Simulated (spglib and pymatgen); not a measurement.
A powder of HoZnSi is hexagonal.

Simulated powder pattern, Cu Kα, λ = 1.54184 Å (kinematic, ideal powder, no thermal factors, no anomalous dispersion; the 18 strongest lines at most, above 1 %, up to 2θ = 90°):

```csv
2θ (°),I/Imax (%)
22.09,3.7
25.30,31
33.83,100
44.58,34
45.05,11
50.29,3.1
51.95,4.7
52.37,9.1
57.11,22
65.25,22
70.81,3.7
71.17,3.7
75.21,20
75.90,9.5
82.14,5.7
87.99,4.4
```

Question: Assign Miller indices and find the cell.

Answer: Centring P, a = 4.0651 Å, b = 4.0651 Å, c = 4.0245 Å, α = 90.00°, β = 90.00°, γ = 120.00°. Lines: 22.09° (0001), 25.30° (1 0 -1 0), 33.83° (1 0 -1 1), 44.58° (1 1 -2 0), 45.05° (0002), 50.29° (1 1 -2 1), 51.95° (2 0 -2 0), 52.37° (1 0 -1 2), 57.11° (2 0 -2 1), 65.25° (1 1 -2 2), 70.81° (2 1 -3 0), 71.17° (2 0 -2 2), 75.21° (2 1 -3 1), 75.90° (1 0 -1 3), 82.14° (3 0 -3 0), 87.99° (2 1 -3 2). The structure behind the pattern has space group P-6m2 (No. 187); the lines alone need not fix it.

Coordinates from mp-1223786 of the Materials Project (computed, not measured). Worked out with spglib and pymatgen to 0.01 Å.
